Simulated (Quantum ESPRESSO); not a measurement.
## Electric field gradients in Rb₂LiYCl₆ (changed cell)

```yaml
crystal:
  lattice:
    - [0.00000, 5.29258, 5.13537]
    - [5.29258, 0.00000, 5.13537]
    - [5.29258, 5.29258, 0.00000]
  atoms:
    - { symbol: Rb, position: [0.75000, 0.75000, 0.75000] }
    - { symbol: Rb, position: [0.25000, 0.25000, 0.25000] }
    - { symbol: Li, position: [0.50000, 0.50000, 0.50000] }
    - { symbol: Y, position: [0.00000, 0.00000, 0.00000] }
    - { symbol: Cl, position: [0.75081, 0.24919, 0.24919] }
    - { symbol: Cl, position: [0.24919, 0.75081, 0.75081] }
    - { symbol: Cl, position: [0.24919, 0.75081, 0.24919] }
    - { symbol: Cl, position: [0.75081, 0.24919, 0.75081] }
    - { symbol: Cl, position: [0.25550, 0.25550, 0.74450] }
    - { symbol: Cl, position: [0.74450, 0.74450, 0.25550] }
```
The cell was made here from a computed Materials Project entry: strained by -2 % along the cube axis and by +1 % across it, atoms relaxed (PBE without dispersion, pw.x of a modified build of Quantum ESPRESSO, symmetry kept). The parent is Rb2LiYCl6 in Fm-3m; whether this form has been observed was not checked. Stability against distortions was not tested. The run has no spin polarisation.

Principal values are ordered |Vxx| ≤ |Vyy| ≤ |Vzz|, η = (Vxx − Vyy)/Vzz, and C_Q = eQVzz/h is given by its size. Cores are frozen. Against all-electron runs on small test molecules, this scheme's |Vzz| missed by −3 to −9 % on Cl. Y had no test against all-electron runs.

Quadrupole moments taken as inputs (sizes, barn, from the tables of PySCF and pymatgen): ⁸⁵Rb 0.276, ⁷Li 0.0401, ³⁵Cl 0.0817.

What do the calculations give at each independent site (field gradients by a PBE PAW density (pw.x of Quantum ESPRESSO, JTH datasets) with the all-electron reconstruction of Petrilli and co-workers, 25 Ha, k-mesh 4×4×4 through Γ)?


| site | site symmetry | Vzz (a.u.) | η_Q | ∣C_Q∣ (MHz) |
|---|---|---|---|---|
| Rb (atoms 1, 2) | -4m2 | under 0.02 | – | under 1.3 (⁸⁵Rb) |
| Li (atom 3) | 4/mmm | under 0.02 | – | under 0.19 (⁷Li) |
| Y (atom 4) | 4/mmm | -0.031 | 0.00 | – |
| Cl1 (atoms 5, 6, 7, 8) | m2m | 0.446 | 0.10 | 8.55 (³⁵Cl) |
| Cl2 (atoms 9, 10) | 4mm | 0.473 | 0.00 | 9.08 (³⁵Cl) |
